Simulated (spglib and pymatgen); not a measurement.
The cell below is in an arbitrary setting: basis, origin, orientation and order of atoms are not standard.

```
CELL_PARAMETERS angstrom
     -0.46103    -2.40817    -7.00241
     12.10069     1.55618     0.03871
      6.50227    -5.44965    -5.07727
ATOMIC_POSITIONS crystal
  H  0.80061 0.89661 0.71147
  H  0.49131 0.34821 0.13707
  H  0.54121 0.65441 0.50697
  H  0.06231 0.09831 0.89147
  H  0.06651 0.53221 0.25897
  H  0.02231 0.34071 0.05047
  H  0.54771 0.01681 0.81977
  H  0.30531 0.41841 0.20627
  H  0.16921 0.21991 0.49377
  H  0.12291 0.20081 0.94167
  H  0.30891 0.13061 0.87247
  H  0.07301 0.89461 0.57177
  H  0.44501 0.32911 0.58497
  H  0.59191 0.20831 0.02827
  H  0.81361 0.65241 0.36727
  H  0.55191 0.45071 0.18727
  N  0.37871 0.35881 0.25677
  N  0.23551 0.19021 0.82197
  O  0.83941 0.57211 0.12267
  O  0.32741 0.01441 0.65627
  O  0.12421 0.70331 0.45987
  O  0.17991 0.53741 0.85767
  O  0.75031 0.71601 0.31707
  O  0.43431 0.01161 0.22107
  O  0.15141 0.52031 0.13817
  O  0.28681 0.53461 0.42247
  O  0.68691 0.34541 0.90857
  O  0.67831 0.00661 0.64807
  O  0.86391 0.83301 0.76167
  O  0.46281 0.02871 0.94057
  O  0.77481 0.97691 0.95607
  O  0.93591 0.54241 0.43067
  O  0.49001 0.84571 0.61887
  O  0.92731 0.20361 0.17017
  P  0.01951 0.52851 0.54377
  P  0.14531 0.60931 0.94717
  P  0.59471 0.02051 0.53497
  P  0.46891 0.93971 0.13157
  Zn 0.80711 0.77451 0.03937
```

Task: What is the symmetry of this crystal? Give space group, standard cell and sites.

Result: Triclinic, point group -1, Pearson symbol aP39; the primitive cell holds 39 atoms. Sites, in one of the equivalent choices of origin:

Space group P-1 (No. 2); a = 7.148 Å, b = 7.419 Å, c = 7.839 Å, α = 80.73°, β = 71.09°, γ = 89.75°

| atom | site | symmetry | x | y | z |
|---|---|---|---|---|---|
| Zn | 1c | -1 | 0.0000 | 0.5000 | 0.0000 |
| H | 2i | 1 | 0.4263 | 0.2819 | 0.3286 |
| H | 2i | 1 | 0.5546 | 0.3165 | 0.1002 |
| H | 2i | 1 | 0.3238 | 0.3927 | 0.1759 |
| H | 2i | 1 | 0.3561 | 0.1651 | 0.1892 |
| H | 2i | 1 | 0.1201 | 0.7017 | 0.6525 |
| H | 2i | 1 | 0.8779 | 0.1656 | 0.2058 |
| H | 2i | 1 | 0.2423 | 0.9790 | 0.0227 |
| H | 2i | 1 | 0.5662 | 0.2737 | 0.5773 |
| P | 2i | 1 | 0.1652 | 0.7460 | 0.2574 |
| P | 2i | 1 | 0.2460 | 0.2168 | 0.7416 |
| N | 2i | 1 | 0.4157 | 0.2890 | 0.1983 |
| O | 2i | 1 | 0.0712 | 0.2376 | 0.6507 |
| O | 2i | 1 | 0.9415 | 0.2791 | 0.2192 |
| O | 2i | 1 | 0.2371 | 0.6911 | 0.4188 |
| O | 2i | 1 | 0.2542 | 0.9431 | 0.1554 |
| O | 2i | 1 | 0.2024 | 0.6156 | 0.1191 |
| O | 2i | 1 | 0.2321 | 0.0201 | 0.8408 |
| O | 2i | 1 | 0.4291 | 0.2490 | 0.5599 |
| O | 2i | 1 | 0.2399 | 0.3628 | 0.8568 |

Coordinates from mp-24267 of the Materials Project (computed, not measured). By spglib and pymatgen, symprec 0.01 Å.
